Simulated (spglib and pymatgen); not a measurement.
Space group P-1 (No. 2); a = 7.430 Å, b = 7.796 Å, c = 8.082 Å, α = 66.35°, β = 88.96°, γ = 66.17°

```tsv
atom	site	symmetry	x	y	z
Cu	2i	1	0.1283	0.2932	0.9113
Cu	2i	1	0.0808	0.6476	0.4726
Cu	2i	1	0.2921	0.3897	0.2644
Mo	2i	1	0.7942	0.2168	0.1851
Mo	2i	1	0.5654	0.1661	0.7090
O	2i	1	0.0306	0.5098	0.3347
O	2i	1	0.1346	0.6101	0.0185
O	2i	1	0.1122	0.0389	0.7967
O	2i	1	0.8825	0.2102	0.3926
O	2i	1	0.4362	0.1970	0.5069
O	2i	1	0.3835	0.2516	0.8414
O	2i	1	0.3084	0.6689	0.3444
O	2i	1	0.5302	0.3136	0.1598
O	2i	1	0.2532	0.1036	0.1677
```

Task: Which lines does a powder of this crystal give with Cu Kα radiation (λ = 1.54184 Å)?

Result: Simulated powder pattern, Cu Kα, λ = 1.54184 Å (kinematic, ideal powder, no thermal factors, no anomalous dispersion; the 30 strongest lines at most, above 1 %, up to 2θ = 90°):

```tsv
2θ (°)	d (Å)	I/Imax (%)	hkl
13.76	6.436	13	(010)
22.25	3.995	33	(012)
22.94	3.877	39	(1 -1 0)
23.16	3.841	93	(121)
24.41	3.646	30	(002)
24.97	3.566	15	(120)+(021)
26.39	3.377	19	(211)
27.34	3.263	92	(-2 0 1)
27.42	3.252	100	(122)
27.67	3.224	84	(2 1 -1)
27.72	3.218	58	(020)
29.73	3.005	40	(1 -1 1)
29.85	2.994	88	(102)
31.91	2.805	43	(1 2 -1)
33.52	2.673	25	(-2 1 1)
34.36	2.610	41	(-1 2 2)+(2 2 -1)
35.74	2.512	20	(132)
35.88	2.503	15	(-1 1 3)
37.12	2.422	17	(-1 0 3)
38.17	2.358	20	(321)
43.35	2.087	14	(213)+(1 1 -3)
44.09	2.054	16	(330)
46.72	1.944	15	(-3 1 1)
47.61	1.910	15	(241)
48.20	1.888	17	(141)
50.47	1.808	21	(243)
51.34	1.780	14	(224)
54.79	1.675	37	(4 1 -2)
56.41	1.631	12	(0 -2 3)
59.42	1.556	16	(1 4 -1)
```

Coordinates from mp-1193763 of the Materials Project (computed, not measured). (spglib and pymatgen; tolerance 0.01 Å.)
